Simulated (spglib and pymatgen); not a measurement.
## YSi: a form to analyse

An unreduced description of a crystal follows.

```
CELL_PARAMETERS angstrom
     -0.24776     5.06130    -2.71913
     -5.51627     6.54752     7.28496
      4.79924    -2.52600    -1.76028
ATOMIC_POSITIONS crystal
  Si 0.43335 0.94655 0.21609
  Si 0.93335 0.44655 0.21609
  Si 0.75887 0.12103 0.86713
  Si 0.25887 0.62103 0.86713
  Y  0.79143 0.58847 0.93224
  Y  0.40080 0.47910 0.15098
  Y  0.90080 0.97910 0.15098
  Y  0.29143 0.08847 0.93224
```

Task: Find the space group, the conventional cell and the occupied Wyckoff positions.

Result: Orthorhombic, point group mmm, Pearson symbol oS8; the primitive cell holds 4 atoms. Sites, in one of the equivalent choices of origin:

Space group Cmcm (No. 63); a = 4.2866 Å, b = 10.5676 Å, c = 3.8337 Å, α = β = γ = 90.00°

```tsv
atom	site	symmetry	x	y	z
Y	4c	m2m	0.0000	0.1406	0.7500
Si	4c	m2m	0.0000	0.5755	0.2500
```

Coordinates from mp-9972 of the Materials Project (computed, not measured). By spglib and pymatgen, symprec 0.01 Å.
